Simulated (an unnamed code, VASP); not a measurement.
# InBiTe2 in two plane-wave programs

Aim: how closely do two programs agree when they are given the same cell, functional and k mesh? The cell is invented: As first built, before any earlier steps moved the atoms (in the runner's words): it takes the BiTe structure with some of its atoms replaced by other elements, volume scaled by an estimate. It may not be a known or stable phase. The cell is taken from a series of VASP runs on this material, whose earlier steps may have relaxed, scaled or displaced it; both programs get it as it stands.

Main program and level: unnamed code; plane waves, with VASP 6.6.1 beside it; relaxation of cell and atoms at LDA.

### 1. The structure

The structure is triclinic, space group P1 (No. 1). Conventional cell: a = 4.471 Å, b = 4.482 Å, c = 6.143 Å, α = 90.00°, β = 89.15°, γ = 90.00°. Nearest to Bi lie 6 Te at 3.07 to 3.17 Å. Te has 2 In at 3.07 to 3.08 Å and 4 Bi at 3.16 to 3.17 Å nearest. Te has 2 Bi at 3.07 Å and 4 In at 3.16 to 3.17 Å nearest. Nearest to In lie 6 Te at 3.07 to 3.17 Å. As first built, before any earlier steps moved the atoms (in the runner's words): sites of the BiTe structure (space group 166) filled with other elements, volume scaled by an estimate. Farther neighbours and most contacts between anions are not listed.

Structure file:

```xyz
4
Lattice="4.4566 0.0000 0.3615 0.0000 4.4817 -0.0002 -0.5871 -0.0002 6.1152" Properties=species:S:1:pos:R:3 pbc="T T T"
Bi    4.1619    4.4701    3.4166
Te    1.9333    2.2331    3.2341
Te    4.4561    4.4789    0.3613
In    2.2331    2.2411    0.1837
```

### 2. VASP: relaxation of cell and atoms, LDA

The relaxed volume is the usual yardstick between codes: its relative difference is about their pressure difference at one cell divided by the bulk modulus.

Lines of VASP's logs that name or quote its potential files are left out.

File INCAR:

```
SYSTEM = InBiTe2
PREC = Accurate
ENCUT = 400
EDIFF = 1E-06
NELM = 100
ISMEAR = 0
SIGMA = 0.05
LREAL = .FALSE.
ALGO = Normal
GGA = CA
NBANDS = 26
LORBIT = 11
LWAVE = .FALSE.
LCHARG = .FALSE.
KPAR = 2
IBRION = 2
NSW = 60
ISIF = 3
EDIFFG = -0.01
```

File POSCAR:

```
InBiTe2
1.0
    4.4565597672      0.0000115839      0.3614712426
    0.0000287087      4.4817143177     -0.0001779809
   -0.5870906779     -0.0002444074      6.1152375406
Bi Te In
1 2 1
Direct
    0.9997075021      0.9974423296      0.4996444368
    0.4995923138      0.4983045368      0.4993454421
    0.9999015134      0.9993624093      0.0000136071
    0.5011346707      0.5000477243      0.0004375140
```

File KPOINTS:

```
Automatic mesh
0
Gamma
5 5 4
0 0 0
```

PAW data sets: Bi_d, Te and In_d (LDA family, release 64).

Command:

```console
> mpirun -np 2 vasp_std
```

Numbers of over 12 decimals in the logs are rounded to 6 here.

Log:

```text
[banner, memory and clock lines left out]
running    2 mpi-ranks, on    1 nodes
 distrk:  each k-point on    1 cores,    2 groups
 distr:  one band on    1 cores,    1 groups

 POSCAR found type information on POSCAR BiTeIn
 POSCAR found :  3 types and       4 ions
 LDA part: xc-table for (Slater(with rela. corr.)+CA(PZ))
 , standard interpolation
 POSCAR, INCAR and KPOINTS ok, starting setup
 FFT: planning ... GRIDC
 FFT: planning ... GRID_SOFT
 FFT: planning ... GRID
 WAVECAR not read
 entering main loop
       N       E                     dE             d eps       ncg     rms          rms(c)
DAV:   1     0.321605703260E+03    0.32161E+03   -0.16130E+04  2652   0.134E+03
DAV:   2     0.152571199256E+02   -0.30635E+03   -0.30115E+03  2758   0.365E+02
DAV:   3    -0.151594200178E+02   -0.30417E+02   -0.29921E+02  3432   0.132E+02
DAV:   4    -0.163442926549E+02   -0.11849E+01   -0.11785E+01  3378   0.281E+01
DAV:   5    -0.163915138887E+02   -0.47221E-01   -0.47214E-01  4014   0.524E+00    0.787E+00
DAV:   6    -0.162249939136E+02    0.16652E+00   -0.44802E-01  3276   0.437E+00    0.523E+00
DAV:   7    -0.162229389908E+02    0.20549E-02   -0.14863E-01  3272   0.216E+00    0.110E+00
DAV:   8    -0.162192965530E+02    0.36424E-02   -0.41938E-02  3138   0.128E+00    0.435E-01
DAV:   9    -0.162186777312E+02    0.61882E-03   -0.13037E-02  3068   0.535E-01    0.194E-01
DAV:  10    -0.162183078774E+02    0.36985E-03   -0.12796E-03  3266   0.218E-01    0.908E-02
DAV:  11    -0.162182915942E+02    0.16283E-04   -0.41686E-04  3384   0.913E-02    0.598E-02
DAV:  12    -0.162182966275E+02   -0.50334E-05   -0.49316E-05  3210   0.352E-02    0.350E-02
DAV:  13    -0.162182964592E+02    0.16831E-06   -0.32656E-06  2474   0.141E-02
   1 F= -.16218296E+02 E0= -.16216217E+02  d E =-.162183E+02
[... from here on, the cycles between the ionic steps are left out ...]
   2 F= -.16238320E+02 E0= -.16235760E+02  d E =-.200233E-01
   3 F= -.16238090E+02 E0= -.16235696E+02  d E =-.197934E-01
   4 F= -.16238605E+02 E0= -.16236165E+02  d E =-.203083E-01
  11 F= -.16246815E+02 E0= -.16245952E+02  d E =-.303591E-03
  12 F= -.16247376E+02 E0= -.16246540E+02  d E =-.864178E-03
  13 F= -.16247439E+02 E0= -.16246585E+02  d E =-.927192E-03
  14 F= -.16247823E+02 E0= -.16246971E+02  d E =-.383857E-03
  15 F= -.16248801E+02 E0= -.16247946E+02  d E =-.136251E-02
  16 F= -.16249779E+02 E0= -.16248879E+02  d E =-.234052E-02
  17 F= -.16249871E+02 E0= -.16248944E+02  d E =-.243177E-02
  18 F= -.16250336E+02 E0= -.16249388E+02  d E =-.465195E-03
  19 F= -.16250366E+02 E0= -.16249408E+02  d E =-.495528E-03
  20 F= -.16250431E+02 E0= -.16249485E+02  d E =-.646584E-04
  21 F= -.16250510E+02 E0= -.16249594E+02  d E =-.143420E-03
 curvature:  -1.96 expect dE=-0.781E-04 dE for cont linesearch -0.115E-07
 trial: gam= 0.40604 g(F)=  0.954E-06 g(S)=  0.389E-04 ort =-0.850E-06 (trialstep = 0.124E+01)
 search vector abs. value=  0.594E-04
 bond charge predicted
       N       E                     dE             d eps       ncg     rms          rms(c)
DAV:   1    -0.162509752589E+02   -0.46542E-03   -0.16197E-02  3200   0.134E+00    0.122E-01
DAV:   2    -0.162506290471E+02    0.34621E-03   -0.91993E-04  3226   0.397E-01    0.551E-02
DAV:   3    -0.162505287483E+02    0.10030E-03   -0.24965E-04  3298   0.193E-01    0.172E-02
DAV:   4    -0.162505242421E+02    0.45062E-05   -0.28583E-05  3462   0.433E-02    0.102E-02
DAV:   5    -0.162505236798E+02    0.56224E-06   -0.17790E-06  1768   0.132E-02
  22 F= -.16250524E+02 E0= -.16249636E+02  d E =-.140459E-04
 trial-energy change:   -0.000014  1 .order   -0.000017   -0.000049    0.000015
 step:   0.9443(harm=  0.9443)  dis= 0.00025  next Energy=   -16.250528 (dE=-0.186E-04)
 reached required accuracy - stopping structural energy minimisation
```

OUTCAR, selected parts (step 2):

```text
ion  position               nearest neighbor table
   1  1.000  0.997  0.500-   3 3.07   3 3.07   2 3.16   2 3.16   2 3.17   2 3.17
   2  0.500  0.498  0.499-   4 3.07   4 3.08   1 3.16   1 3.16   1 3.17   1 3.17
   3  1.000  0.999  0.000-   1 3.07   1 3.07   4 3.16   4 3.16   4 3.17   4 3.17
   4  0.501  0.500  0.000-   2 3.07   2 3.08   3 3.16   3 3.16   3 3.17   3 3.17

  LATTYP: Found a triclinic cell.
 ALAT       =     6.3306491476
 B/A-ratio  =     0.7079391413
 C/A-ratio  =     1.1917531000
 COS(alpha) =     0.0000616661
 COS(beta)  =     0.4101113201
 COS(gamma) =     0.7079350696

 Subroutine GETGRP returns: Found  1 space group operations
 (whereof  1 operations were pure point group operations)

The static configuration has the point symmetry C_1 .

 Found     51 irreducible k-points:

   k-points           NKPTS =     51   k-points in BZ     NKDIM =     51   number of bands    NBANDS=     26

   dimension x,y,z NGX =    30 NGY =   30 NGZ =   40
   dimension x,y,z NGXF=    60 NGYF=   60 NGZF=   80

   ENCUT  =  400.0 eV  29.40 Ry    5.42 a.u.   7.29  7.31 10.02*2*pi/ulx,y,z

   NELECT =      40.0000    total number of electrons

 k-points in reciprocal lattice and weights: Automatic mesh
   0.00000000  0.00000000  0.00000000       0.010
   0.20000000 -0.00000000  0.00000000       0.020
   0.40000000 -0.00000000  0.00000000       0.020
  -0.00000000  0.20000000 -0.00000000       0.020
   0.20000000  0.20000000  0.00000000       0.020
   0.40000000  0.20000000  0.00000000       0.020
  -0.40000000  0.20000000  0.00000000       0.020
  -0.20000000  0.20000000  0.00000000       0.020
  -0.00000000  0.40000000  0.00000000       0.020
[...]
-0.40000000  0.40000000  0.50000000       0.020
  -0.20000000  0.40000000  0.50000000       0.020

 average (electrostatic) potential at core
       1-104.4474       2 -88.7238       3 -88.3317       4 -93.6350

 E-fermi :   6.6913

 k-point     1 :       0.0000    0.0000    0.0000
  band No.  band energies     occupation
    ...
     16       3.3111      2.00000
     17       3.8217      2.00000
     18       4.8125      2.00000
     19       4.9176      2.00000
     20       5.3397      2.00000
     21       9.3353      0.00000
     22       9.9406      0.00000
     23      10.1134      0.00000
     24      10.3516      0.00000
     25      11.7199      0.00000
    ...

 k-point     2 :       0.2000   -0.0000    0.0000
  band No.  band energies     occupation
    ...
     16       3.0745      2.00000
     17       3.7255      2.00000
     18       4.5546      2.00000
     19       5.1030      2.00000
     20       6.3379      2.00000
     21       8.4394      0.00000
     22       8.6274      0.00000
     23      10.3817      0.00000
     24      10.4611      0.00000
     25      11.5319      0.00000
    ...

 k-point     3 :       0.4000   -0.0000    0.0000
  band No.  band energies     occupation
    ...
     16       3.6439      2.00000
     17       4.1432      2.00000
     18       4.5769      2.00000
     19       5.3827      2.00000
     20       6.2841      2.00000
     21       6.9649      0.00000
     22       7.8217      0.00000
     23       9.4684      0.00000
     24       9.6468      0.00000
     25      10.5866      0.00000
    ...

  Total       -0.0017016     -0.0012677     -0.0206596     -0.0011649      0.0000005      0.0014619
  in kB       -0.0223084     -0.0166203     -0.2708551     -0.0152719      0.0000068      0.0191654
  external PRESSURE =      -0.1032613 kB  Pullay stress =       0.0000000 kB

  energy-cutoff  :      400.00
  volume of cell :      122.21
      direct lattice vectors                 reciprocal lattice vectors
     4.276896506  0.000024179  0.375865047     0.231996577 -0.000000581  0.020684688
     0.000015911  4.543778618 -0.000050782    -0.000001431  0.220081145  0.000002121
    -0.556323361 -0.000063748  6.239645184    -0.013975058  0.000001826  0.159019515

 POSITION                                       TOTAL-FORCE (eV/Angst)
 -----------------------------------------------------------------------------------
      3.99865      4.53745      3.49511         0.001056      0.000781     -0.000862
      1.86080      2.26573      3.30663        -0.000912      0.000271      0.000371
     -0.55577      4.53862      6.23881         0.000382     -0.000278      0.000455
      1.58294      2.26738      6.42660        -0.000525     -0.000773      0.000037
 -----------------------------------------------------------------------------------
    total drift:                               -0.000160      0.000646     -0.000125

  FREE ENERGIE OF THE ION-ELECTRON SYSTEM (eV)
  ---------------------------------------------------
  free  energy   TOTEN  =       -16.2505236798 eV

  energy  without entropy=      -16.2487487818  energy(sigma->0) =      -16.24963623

 reached required accuracy - stopping structural energy minimisation

 total charge
# of ion       s       p       d       tot
------------------------------------------
    1        1.578   1.237   9.936  12.752
    2        1.406   1.934   0.041   3.381
    3        1.402   1.944   0.037   3.383
    4        1.024   0.446   9.861  11.331
--------------------------------------------------
tot          5.410   5.561  19.875  30.846

[... 3 further parts left out ...]
```

[end of part 1 of 2]

[Lines on the potential files, build, host, timing and source positions are cut from VASP's logs without a mark.]

[Logs are printed without paths, hosts, clocks, repeated set-up lines and the standing remarks that a program may print on its own settings, such as how far it seeks lower states.]

[Hosts, paths, dates, database ids (printed as entryN), source tags and the programs' standing remarks are cut or masked in the printed files.]
